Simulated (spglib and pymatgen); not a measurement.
## Cs$_{2}$ScAgCl$_{6}$ structure problem

Space group Fm-3m (No. 225); a = 10.602 Å, b = 10.602 Å, c = 10.602 Å, α = 90.00°, β = 90.00°, γ = 90.00°

```json
[
 {"atom": "Cs", "site": "8c", "symmetry": "-43m", "x": "0.2500", "y": "0.2500", "z": "0.2500"},
 {"atom": "Sc", "site": "4a", "symmetry": "m-3m", "x": "0.0000", "y": "0.0000", "z": "0.0000"},
 {"atom": "Ag", "site": "4b", "symmetry": "m-3m", "x": "0.5000", "y": "0.5000", "z": "0.5000"},
 {"atom": "Cl", "site": "24e", "symmetry": "4m.m", "x": "0.0000", "y": "0.0000", "z": "0.2369"}
]
```

Problem. List the strongest reflections for Fe Kα radiation (λ = 1.93735 Å).

Solution. Simulated powder pattern, Fe Kα, λ = 1.93735 Å (kinematic, ideal powder, no thermal factors, no anomalous dispersion; the 30 strongest lines at most, above 1 %, up to 2θ = 90°):

```tsv
2θ (°)	d (Å)	I/Imax (%)	hkl
18.21	6.121	3.7	(111)
29.95	3.748	100	(220)
35.28	3.196	5.9	(311)
36.91	3.060	33	(222)
42.87	2.650	64	(400)
46.94	2.432	4.7	(331)
53.18	2.164	42	(422)
56.69	2.040	1.6	(333)+(511)
62.25	1.874	41	(440)
65.44	1.792	1.1	(531)
70.60	1.676	20	(620)
74.61	1.598	12	(622)
78.55	1.530	14	(444)
86.28	1.417	24	(642)
89.15	1.380	2.5	(731)+(553)
```

The structure is the DFT-relaxed one (GGA, GGA+U or r2SCAN) of Materials Project entry mp-1112622. By spglib and pymatgen, symprec 0.01 Å.
